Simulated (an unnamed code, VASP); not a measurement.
# Si5Ge3: VASP beside the unnamed code

Wanted: the spread between two codes on one cell, functional and k mesh. The cell is invented: As first built, before any earlier steps moved the atoms: ordered cell of the SiGe line on the Si structure. It may not be a known or stable phase. The cell is taken from a series of runs on this material, whose earlier steps may have relaxed or scaled it; both programs get it as it stands.

Main program and level: unnamed code; plane waves, with VASP 6.6.1 beside it; single point at LDA.

## (1) The structure

Symmetry: P-43m, No. 215, cubic system. The conventional cell has a = 5.501 Å, b = 5.501 Å, c = 5.501 Å, α = 90.00°, β = 90.00°, γ = 90.00°. Nearest to Ge lie 4 Si at 2.39 Å. Nearest to Si lie 1 Si at 2.36 Å and 3 Ge at 2.39 Å. Nearest to Si lie 4 Si at 2.36 Å. As first built, before any earlier steps moved the atoms: ordered cell of the SiGe line on the Si structure. Farther neighbours are not listed.

Coordinates:

```xyz
8
Lattice="5.5009 0.0000 0.0000 0.0000 5.5009 0.0000 0.0000 0.0000 5.5009" Properties=species:S:1:pos:R:3 pbc="T T T"
Ge    2.7505    0.0000    2.7505
Ge    2.7505    2.7505    0.0000
Ge    0.0000    0.0000    0.0000
Si    1.3621    1.3884    1.3884
Si    1.3621    4.1125    4.1125
Si    4.1389    1.3884    4.1125
Si    0.0000    2.7505    2.7505
Si    4.1389    4.1125    1.3884
```

## (2) VASP: single point, LDA

With cell and atoms fixed, the geometry can't cause a difference; cores, projectors, grids and the points listed under the comparison can.

Lines of VASP's logs that name or quote its potential files are left out.

Input file INCAR:

```
SYSTEM = Si5Ge3
PREC = Accurate
ENCUT = 410
EDIFF = 1E-06
NELM = 100
ISMEAR = 0
SIGMA = 0.03
LREAL = .FALSE.
ALGO = Normal
GGA = PW92
NBANDS = 39
LORBIT = 11
LWAVE = .FALSE.
LCHARG = .FALSE.
KPAR = 2
ISIF = 2
```

Input file POSCAR:

```
Si5Ge3
1.0
    5.5009453200      0.0000000000      0.0000000000
    0.0000000000      5.5009453200      0.0000000000
    0.0000000000      0.0000000000      5.5009453200
Ge Si
3 5
Direct
    0.5000000000      0.0000000000      0.5000000000
    0.5000000000      0.5000000000      0.0000000000
    0.0000000000      0.0000000000      0.0000000000
    0.2476062700      0.2523937300      0.2523937300
    0.2476062700      0.7476062700      0.7476062700
    0.7523937300      0.2523937300      0.7476062700
    0.0000000000      0.5000000000      0.5000000000
    0.7523937300      0.7476062700      0.2523937300
```

Input file KPOINTS:

```
Automatic mesh
0
Gamma
4 4 4
0 0 0
```

Potentials, in the order of the species: Ge_d and Si (LDA family, release 64).

On the command line:

```bash
$ mpirun -np 2 vasp_std
```

Numbers of over 12 decimals in the logs are rounded to 6 here.

Log:

```text
[banner, memory and clock lines left out]
running    2 mpi-ranks, on    1 nodes
 distrk:  each k-point on    1 cores,    2 groups
 distr:  one band on    1 cores,    1 groups

 POSCAR found type information on POSCAR GeSi
 POSCAR found :  2 types and       8 ions
|                                                                             |
|               ----> ADVICE to this user running VASP <----                  |
|                                                                             |
|     You enforced a specific xc type in the INCAR file but a different       |
|     [... a line on the potential file left out ...]
|     I HOPE YOU KNOW WHAT YOU ARE DOING!                                     |
|                                                                             |

 LDA part: xc-table for (Slater(with rela. corr.)+PW92), standard interpolation
 POSCAR, INCAR and KPOINTS ok, starting setup
 FFT: planning ... GRIDC
 FFT: planning ... GRID_SOFT
 FFT: planning ... GRID
 WAVECAR not read
 entering main loop
       N       E                     dE             d eps       ncg     rms          rms(c)
DAV:   1     0.515298319588E+03    0.51530E+03   -0.25175E+04   944   0.265E+03
DAV:   2     0.468472439933E+02   -0.46845E+03   -0.44759E+03   780   0.762E+02
DAV:   3    -0.411264163563E+02   -0.87974E+02   -0.86157E+02   908   0.179E+02
DAV:   4    -0.460319216552E+02   -0.49055E+01   -0.48789E+01   938   0.494E+01
DAV:   5    -0.461717682856E+02   -0.13985E+00   -0.13973E+00   967   0.864E+00    0.879E+00
DAV:   6    -0.455491869230E+02    0.62258E+00   -0.32520E-01   892   0.257E+00    0.518E+00
DAV:   7    -0.452515332289E+02    0.29765E+00   -0.56718E-01   830   0.294E+00    0.353E-01
DAV:   8    -0.452543082106E+02   -0.27750E-02   -0.48218E-02   984   0.153E+00    0.215E-01
DAV:   9    -0.452546056677E+02   -0.29746E-03   -0.18903E-03   897   0.237E-01    0.112E-01
DAV:  10    -0.452546567389E+02   -0.51071E-04   -0.14754E-04  1040   0.609E-02    0.551E-02
DAV:  11    -0.452546682373E+02   -0.11498E-04   -0.25291E-05   808   0.200E-02    0.115E-02
DAV:  12    -0.452546671387E+02    0.10986E-05   -0.40795E-06   840   0.134E-02    0.559E-03
DAV:  13    -0.452546670561E+02    0.82528E-07   -0.34565E-07   523   0.488E-03
   1 F= -.45254667E+02 E0= -.45254667E+02  d E =-.990247E-19
```

Parts of OUTCAR (step 2):

```text
ion  position               nearest neighbor table
   1  0.500  0.000  0.500-   4 2.39   5 2.39   6 2.39   8 2.39
   2  0.500  0.500  0.000-   4 2.39   5 2.39   6 2.39   8 2.39
   3  0.000  0.000  0.000-   4 2.39   5 2.39   6 2.39   8 2.39
   4  0.248  0.252  0.252-   7 2.36   3 2.39   2 2.39   1 2.39
   5  0.248  0.748  0.748-   7 2.36   3 2.39   2 2.39   1 2.39
   6  0.752  0.252  0.748-   7 2.36   3 2.39   2 2.39   1 2.39
   7  0.000  0.500  0.500-   4 2.36   5 2.36   6 2.36   8 2.36
   8  0.752  0.748  0.252-   7 2.36   3 2.39   2 2.39   1 2.39

  LATTYP: Found a simple cubic cell.
 ALAT       =     5.5009453200

 Subroutine GETGRP returns: Found 24 space group operations
 (whereof  8 operations were pure point group operations)

The static configuration has the point symmetry D_2d.
 The point group associated with its full space group is T_d .

 Found     10 irreducible k-points:

   k-points           NKPTS =     10   k-points in BZ     NKDIM =     10   number of bands    NBANDS=     39

   dimension x,y,z NGX =    36 NGY =   36 NGZ =   36
   dimension x,y,z NGXF=    72 NGYF=   72 NGZF=   72

   ENCUT  =  410.0 eV  30.13 Ry    5.49 a.u.   9.08  9.08  9.08*2*pi/ulx,y,z

   NELECT =      62.0000    total number of electrons

 k-points in reciprocal lattice and weights: Automatic mesh
   0.00000000  0.00000000  0.00000000       0.016
   0.25000000  0.00000000  0.00000000       0.094
   0.50000000  0.00000000  0.00000000       0.047
   0.25000000  0.25000000  0.00000000       0.188
   0.50000000  0.25000000  0.00000000       0.188
   0.50000000  0.50000000  0.00000000       0.047
   0.25000000  0.25000000  0.25000000       0.125
   0.50000000  0.25000000  0.25000000       0.188
   0.50000000  0.50000000  0.25000000       0.094
   0.50000000  0.50000000  0.50000000       0.016

 average (electrostatic) potential at core
       1 -74.2874       2 -74.2874       3 -74.2874       4 -85.5917       5 -85.5917
       6 -85.5917       7 -85.4257       8 -85.5917

 E-fermi :   5.6436

 k-point     1 :       0.0000    0.0000    0.0000
  band No.  band energies     occupation
    ...
     27       2.4956      2.00000
     28       2.4956      2.00000
     29       5.4381      2.00000
     30       5.4381      2.00000
     31       5.4381      2.00000
     32       5.8241      0.00000
     33       5.8241      0.00000
     34       6.2079      0.00000
     35       6.2079      0.00000
     36       6.2079      0.00000
    ...

 k-point     2 :       0.2500    0.0000    0.0000
  band No.  band energies     occupation
    ...
     27       2.7293      2.00000
     28       2.7293      2.00000
     29       3.7862      2.00000
     30       4.6025      2.00000
     31       4.6025      2.00000
     32       5.9296      0.00000
     33       6.8726      0.00000
     34       7.1265      0.00000
     35       7.3918      0.00000
     36       7.4056      0.00000
    ...

 k-point     3 :       0.5000    0.0000    0.0000
  band No.  band energies     occupation
    ...
     27       1.6274      2.00000
     28       3.4212      2.00000
     29       3.4212      2.00000
     30       3.5307      2.00000
     31       3.5307      2.00000
     32       6.3657      0.00000
     33       6.5188      0.00000
     34       8.3900      0.00000
     35       8.4783      0.00000
     36       9.6567      0.00000
    ...

  Total       -1.4925902     -1.4925902     -1.4925902      0.0000000     -0.0000000     -0.0000000
  in kB      -14.3661096    -14.3661096    -14.3661096      0.0000000     -0.0000000     -0.0000000
  external PRESSURE =     -14.3661096 kB  Pullay stress =       0.0000000 kB

  energy-cutoff  :      410.00
  volume of cell :      166.46
      direct lattice vectors                 reciprocal lattice vectors
     5.500945320  0.000000000  0.000000000     0.181786937  0.000000000  0.000000000
     0.000000000  5.500945320  0.000000000     0.000000000  0.181786937  0.000000000
     0.000000000  0.000000000  5.500945320     0.000000000  0.000000000  0.181786937

 POSITION                                       TOTAL-FORCE (eV/Angst)
 -----------------------------------------------------------------------------------
      2.75047      0.00000      2.75047         0.000000     -0.000000      0.000000
      2.75047      2.75047      0.00000         0.000000     -0.000000      0.000000
      0.00000      0.00000      0.00000         0.000000     -0.000000      0.000000
      1.36207      1.38840      1.38840        -0.000772      0.000772      0.000772
      1.36207      4.11254      4.11254        -0.000772     -0.000772     -0.000772
      4.13888      1.38840      4.11254         0.000772      0.000772     -0.000772
      0.00000      2.75047      2.75047         0.000000     -0.000000      0.000000
      4.13888      4.11254      1.38840         0.000772     -0.000772      0.000772
 -----------------------------------------------------------------------------------
    total drift:                               -0.000000     -0.000000      0.000000

  FREE ENERGIE OF THE ION-ELECTRON SYSTEM (eV)
  ---------------------------------------------------
  free  energy   TOTEN  =       -45.2546670561 eV

  energy  without entropy=      -45.2546670561  energy(sigma->0) =      -45.25466706

 total charge
# of ion       s       p       d       tot
------------------------------------------
    1        1.122   1.371  10.029  12.521
    2        1.122   1.371  10.029  12.521
    3        1.122   1.371  10.029  12.521
    4        0.765   0.911   0.000   1.676
    5        0.765   0.911   0.000   1.676
    6        0.765   0.911   0.000   1.676
    7        0.758   0.940   0.000   1.699
    8        0.765   0.911   0.000   1.676
--------------------------------------------------
tot          7.182   8.697  30.086  45.965

[... 3 further parts left out ...]
```

The run ends at a pressure of -1.44 GPa, with forces up to 0.0013 eV/Å.

## (3) the unnamed code: single point, LDA

The unnamed code runs on its default PAW (the set named soft_2) files.

The same cell, functional (in two slightly different forms), mesh and smearing now go to the unnamed code, which takes its cutoff from its data sets.

Input file input.yaml:

```yaml
crystal:
  lattice:
    - [5.50094532, 0.0, 0.0]
    - [0.0, 5.50094532, 0.0]
    - [0.0, 0.0, 5.50094532]
  atoms:
    - { symbol: Ge, position: [0.5, 0.0, 0.5] }
    - { symbol: Ge, position: [0.5, 0.5, 0.0] }
    - { symbol: Ge, position: [0.0, 0.0, 0.0] }
    - { symbol: Si, position: [0.24760627, 0.25239373, 0.25239373] }
    - { symbol: Si, position: [0.24760627, 0.74760627, 0.74760627] }
    - { symbol: Si, position: [0.75239373, 0.25239373, 0.74760627] }
    - { symbol: Si, position: [0.0, 0.5, 0.5] }
    - { symbol: Si, position: [0.75239373, 0.74760627, 0.25239373] }
hamiltonian:
  xc: lda
  pseudopotentials: { kind: paw }
kpoints:
  mp_grid: { grid: [4, 4, 4] }
scf:
  occupations: { method: gaussian, width: 0.03 }
  n_extra_bands: 6
output:
  forces: true
  stress: true
  eigenvalues: true
```

On the command line:

```bash
$ dft run input.yaml --threads 4 --pin off --max-ram 9216MiB --backend cpu --events-out ev --progress --plain --runs-dir out
```

Log:

```text
scf.n_extra_bands = 6 over 31 filled bands (N_el = 62.0): the run solves 37 bands
Engine: dft, x86_64-unknown-linux-gnu
Pseudopotentials: kind: paw
Pseudopotential: Ge, paw, valence charge 14, recommended cutoff 420 eV (normal), Ge.paw
Pseudopotential: Si, paw, valence charge 4, recommended cutoff 420 eV (normal), Si.paw
Functional definition: SPW92
  exchange = slater_x
  correlation = pw_c
Crystal: 8 atoms, lattice volume = 166.461 Å³
Basis set: ecut = 420 eV, 3239 PW (Γ)
Bands: 37, of which v1, the nominal top of the filled ones, is band 31 counted from 1 (30 counted from 0)
Symmetry: 24 space group operations
Space group: P-43m (ITA 215), of the structure as read, at distance tolerance 5.5e-5 Å
k-points: 10 of 64 (time reversal used)
Non-local potential: Ge, projectors of the file, l = 0: 2, l = 1: 2, l = 2: 3, l = 3: 1
Non-local potential: Si, projectors of the file, l = 0: 2, l = 1: 2, l = 2: 2
PAW form: soft (Blöchl's): semilocal exchange-correlation on the pseudo side does not see the compensation charge
PAW frozen core: Ge, regenerated for the run's functional, and the local potential with it (the file was generated under x = pbe(κ = 0.804, μ = 0.219515), c = pbe(β = 0.066725))
PAW frozen core: Si, regenerated for the run's functional, and the local potential with it (the file was generated under x = pbe(κ = 0.804, μ = 0.219515), c = pbe(β = 0.066725))
PAW one-centre angular grid: Ge, 590 points (default); XC on 64 Gauss nodes
PAW one-centre angular grid: Si, 110 points (default); XC on 64 Gauss nodes
Initial density: superposition of atomic densities (neutral atoms: chi_scale 0, normalization atom), corrected by the library's trained network
Initial wavefunctions: pseudopotential atomic-orbital guess
Functional: x = slater, c = lda
SCF iter   1: F=—  HF=-15690.295894 eV  |F-HF|=—  |Δ(HF+E_count)|=         —  Δρ=4.71e-3  dr2=2.57e-2  ethr=1.77e-3  ⟨swp⟩=6.9  Hψ=1568  notcnv=0
preconditioner: auto → Resta (q_TF=auto, 2.314 Å⁻¹)  ε∞=5.5  [insulator: Δε(μ)=0.399 eV  Ē_g=7.707 eV  σ=0.030 eV  W_gap=1.00  n_scr=32 (ndim 8)  ℏωp=16.3 eV  f_vac=0.000  D(μ)=0.00/eV (n_scr^D=0)  ε∞_Penn≈5.5]
SCF iter   2: F=—  HF=-15690.288465 eV  |F-HF|=—  |Δ(HF+E_count)|=   7.43e-3  Δρ=2.72e-3  dr2=7.39e-3  ethr=4.14e-5  ⟨swp⟩=1.6  Hψ=465  notcnv=0  defer=3
SCF iter   3: F=—  HF=-15690.287188 eV  |F-HF|=—  |Δ(HF+E_count)|=   1.28e-3  Δρ=6.31e-4  dr2=3.31e-4  ethr=1.19e-5  ⟨swp⟩=2.0  Hψ=663  notcnv=0  defer=3
SCF iter   4: F=—  HF=-15690.286775 eV  |F-HF|=—  |Δ(HF+E_count)|=   4.13e-4  Δρ=2.50e-4  dr2=7.69e-5  ethr=5.34e-7  ⟨swp⟩=2.0  Hψ=663  notcnv=0  defer=3
SCF iter   5: F=—  HF=-15690.286759 eV  |F-HF|=—  |Δ(HF+E_count)|=   1.67e-5  Δρ=1.04e-4  dr2=9.74e-6  ethr=1.24e-7  ⟨swp⟩=2.3  Hψ=663  notcnv=0  defer=3
SCF iter   6: F=—  HF=-15690.286750 eV  |F-HF|=—  |Δ(HF+E_count)|=   8.15e-6  Δρ=2.95e-5  dr2=1.07e-6  ethr=1.57e-8  ⟨swp⟩=2.0  Hψ=518  notcnv=0  defer=3
SCF iter   7: F=-15690.286750 eV  HF=-15690.286750 eV  |F-HF|=2.83e-8  |Δ(HF+E_count)|=   3.78e-7  Δρ=4.66e-6  dr2=2.28e-8  ethr=1.61e-10  ⟨swp⟩=7.9  Hψ=1704  notcnv=0
SCF 1 converged in 7 iterations: F = -15690.286750 eV  dr2 = 2.28e-8
  greatest PAW one-centre occupation: 0.998 electrons in one spin orbital (limit 2), on the Ge atom at site 0 (counted from 0), in its partial waves of l = 2
SCF converged after 7 iterations
Free energy (F): -15690.286750 eV
Harris-Foulkes:  -15690.286750 eV  (|F-HF|=2.83e-8)
Internal energy: -15690.286750 eV  (E = F + TS)
E sigma→0 (E₀):  -15690.286750 eV
Fermi energy:    7.235235 eV
--- Per-component energies (eV) ---
  E_band       = -465.044771
  E_kinetic    = 539.047692
  E_local      = -8409.698241  (includes V_loc(G=0)·N_el)
  E_nonlocal   = 1401.394285
  E_hartree    = 3702.464504
  E_xc         = -500.279873
  E_vxc        = -431.931619  (∫ρ·V_xc dr)
  E_paw        = -8256.237143  (= ΣΔE_a)
  E_vpaw       = -968.799105  (= ΣTr[D̂ρ^β])
  E_aug_tail   = 0.000982  (compensation charges beyond the density's cutoff)
  E_ewald      = -4173.125588
  E_core_change = 6.146632  (= ΣΔE_core)
  E_smearing   = -0.000000  (= −TS)
  E_closure    = -0.000000  (closes the sum)
  Σ components = -15690.286750   (vs F -15690.286750, Δ=0.00e0)
--- Forces (eV/Å), atoms counted from 1 ---
  atom   1  Ge    -0.00000000     0.00000000    -0.00000000
  atom   2  Ge    -0.00000000     0.00000000     0.00000000
  atom   3  Ge    -0.00000000     0.00000000    -0.00000000
  atom   4  Si     0.00173938    -0.00173938    -0.00173938
  atom   5  Si     0.00173938     0.00173938     0.00173938
  atom   6  Si    -0.00173938    -0.00173938     0.00173938
  atom   7  Si    -0.00000000     0.00000000    -0.00000000
  atom   8  Si    -0.00173938     0.00173938    -0.00173938
  max |Σ_I F_I| component: 1.71e-16 eV/Å
--- Stress (GPa, compression-positive) ---
       -1.316940       0.000000       0.000000
       -0.000000      -1.316940      -0.000000
        0.000000      -0.000000      -1.316940
  P = ⅓ Tr σ = -1.3169 GPa (-13.169 kbar)
--- Band table (eV; the first three rows and the last of 10) ---
  k-point 0: bands = [... 27 lower, 4.1019, 7.0433, 7.0433, 7.0433, 7.4263, 7.4263, 7.8116, 7.8116, ... 2 higher]
  k-point 1: bands = [... 27 lower, 4.3352, 5.3820, 6.2083, 6.2083, 7.5324, 8.4754, 8.7283, 8.9949, ... 2 higher]
  k-point 2: bands = [... 27 lower, 5.0266, 5.0266, 5.1371, 5.1371, 7.9684, 8.1219, 9.9903, 10.0774, ... 2 higher]
  k-point 9: bands = [... 27 lower, 5.8085, 5.8085, 5.8581, 5.8581, 7.8786, 7.8786, 7.8786, 8.3630, ... 2 higher]
```

The job ended after 0.97 s (4 threads of Intel Xeon 6975P-C (Granite Rapids), shared host; peak memory 0.48 GiB).

The run ends at a pressure of -1.32 GPa, with forces up to 0.0030 eV/Å.

## (4) Side by side

Known differences besides the PAW data sets themselves: the cutoff is 420 eV in the unnamed code and 410 eV in VASP; the unnamed code makes its cores anew for this functional, VASP keeps those of its LDA data sets. Total energies have different zeros and are not compared.

The two programs side by side:

| quantity | unnamed code | VASP | difference |
| --- | --- | --- | --- |
| pressure (GPa) | -1.32 | -1.44 | +0.12 |
| gap on the k mesh (eV) | 0.383 | 0.386 | -0.003 |

At this near-relaxed geometry the largest component of a force difference is 3 meV/Å. The unnamed code's pressure holds a Pulay correction of 0.04 GPa; VASP's holds none.

## (5) Further runs

How far does this hang on the set-up? Further runs change one program's set-up at a time, as the table lists.

| run | difference in gap on the k mesh (eV) |
| --- | --- |
| as above | -0.0030 |
| VASP with the data sets Ge_d_GW and Si_GW, a cutoff of 610 eV and GGA = CA, the Perdew-Zunger form of LDA | -0.0051 |
| VASP with the data sets Ge_h and Si, a cutoff of 660 eV and GGA = CA, the Perdew-Zunger form of LDA | -0.0018 |

## (6) What came out

```
difference in gap on the k mesh (single point, LDA) : -0.0030 eV
```

In words: The difference in gap on the k mesh is -0.0030 eV (single point, LDA), within the 0.08 eV picked in this series as the mark of a large difference. For single point, LDA: VASP with the data sets Ge_h and Si, a cutoff of 660 eV and GGA = CA, the Perdew-Zunger form of LDA cuts the difference in gap on the k mesh from -0.0030 to -0.0018 eV; whether that points to the cause isn't shown. Differences of this kind measure data sets and numerical settings, not the functional's error against experiment.

[Lines on the potential files, build, host, timing and source positions are cut from VASP's logs without a mark.]

[Logs are printed without paths, hosts, clocks, repeated set-up lines and the standing remarks that a program may print on its own settings, such as how far it seeks lower states.]

[Hosts, paths, dates, database ids (printed as entryN), source tags and the programs' standing remarks are cut or masked in the printed files.]
